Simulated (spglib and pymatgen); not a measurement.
## ErRh₃C: a form to analyse

Space group Pm-3m (No. 221); a = 4.1338 Å, b = 4.1338 Å, c = 4.1338 Å, α = 90.00°, β = 90.00°, γ = 90.00°

```csv
atom,site,symmetry,x,y,z
Er,1a,m-3m,0.0000,0.0000,0.0000
Rh,3c,4/mm.m,0.0000,0.5000,0.5000
C,1b,m-3m,0.5000,0.5000,0.5000
```

Q: List the strongest reflections for Co Kα radiation (λ = 1.79026 Å).

A: Simulated powder pattern, Co Kα, λ = 1.79026 Å (kinematic, ideal powder, no thermal factors, no anomalous dispersion; the 30 strongest lines at most, above 1 %, up to 2θ = 90°):

```tsv
2θ (°)	I/Imax (%)	hkl
25.01	2.9	(100)
35.66	6.0	(110)
44.06	100	(111)
51.33	52	(200)
57.92	1.9	(210)
64.07	2.5	(211)
75.54	33	(220)
81.03	1.1	(221)+(300)
86.43	1.2	(310)
```

Coordinates from mp-568727 of the Materials Project (computed, not measured). Analysis: spglib and pymatgen, 0.01 Å.
